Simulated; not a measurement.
A geometry relaxed with r2SCAN-D4/def2-TZVP run with an electronic-structure code, charge 0, multiplicity 1:

```xyz
5

Si    -0.0716    -0.0027     0.0070
Cl     1.9196     0.0726    -0.1870
F     -0.6767    -1.0704    -0.9691
F     -0.7071     1.3918    -0.3253
F     -0.4643    -0.3913     1.4745
```

Task: Write the SMILES of this molecule.

Result: `F[Si](F)(F)Cl`
